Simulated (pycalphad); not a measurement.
## Effect of Fe content in Ti-Fe

Computed with pycalphad from the COST 507 light-alloy database (1999), at 1 atm. These are 1990s assessments: newer ones move some temperatures and phases. Phase fractions are per mole of atoms. Kinetics are ignored, which matters at the lower temperatures.

| alloy | liquidus (K) | first solid | solidus (K) | phases at 700 K |
|---|---|---|---|---|
| Ti-25.19Fe (wt.%) | 1470 | BCC_A2 | 1354 | HCP_A3 0.55, FETI 0.45 |
| Ti-37.12Fe (wt.%) | 1446 | FETI | 1349 | FETI 0.67, HCP_A3 0.33 |
| Ti-48.64Fe (wt.%) | ___ | FETI | 1349 | ___ |
| Ti-90.95Fe (wt.%) | 1645 | BCC_A2 | 1564 | BCC_A2 0.69, LAVES_C14 0.31 |

**Question.** Some entries are withheld; supply them.

**Answer.** 
- Ti-48.64Fe (wt.%), liquidus (K): 1578
- Ti-48.64Fe (wt.%), phases at 700 K: FETI 0.90, HCP_A3 0.10

Database names, with the compositions (at.%) that they take in these runs: FETI: Ti 50 Fe 50; LAVES_C14: Fe 67-73 Ti 27-33. BCC_A2 is bcc; HCP_A3 is hcp.
